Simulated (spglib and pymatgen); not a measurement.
```cif
data_Ga4Ge4Sr4
_chemical_formula_sum 'Sr4 Ga4 Ge4'
_space_group_name_H-M_alt 'P63/mmc'
_space_group_IT_number 194
_space_group_name_Hall '-P 6c 2c'
_cell_length_a 4.25370
_cell_length_b 4.25370
_cell_length_c 19.04214
_cell_angle_alpha 90.000
_cell_angle_beta 90.000
_cell_angle_gamma 120.000
loop_
_atom_site_label
_atom_site_type_symbol
_atom_site_symmetry_multiplicity
_atom_site_Wyckoff_symbol
_atom_site_fract_x
_atom_site_fract_y
_atom_site_fract_z
_atom_site_occupancy
Sr1 Sr 2 a 0.00000 0.00000 0.00000 1
Sr2 Sr 2 b 0.00000 0.00000 0.25000 1
Ga1 Ga 4 f 0.33333 0.66667 0.14294 1
Ge1 Ge 4 f 0.66667 0.33333 0.11235 1
```

### Question
How many optical modes are there at Γ, of which symmetry, and which show in IR and Raman spectra?

### Answer
Point group 6/mmm, 12 atoms in the primitive cell, 36 modes. Γ = 2A1g + 3B1g + 2E1g + 3E2g + 4A2u + 3B2u + 4E1u + 3E2u. Acoustic: A2u + E1u. IR active: 3A2u + 3E1u. Raman active: 2A1g + 2E1g + 3E2g. Silent: 3B1g + 3B2u + 3E2u. (Labels as in phonopy's character tables, standard setting.)

The structure is the DFT-relaxed one (GGA, GGA+U or r2SCAN) of Materials Project entry mp-1102705. Analysis: spglib and pymatgen, 0.01 Å.
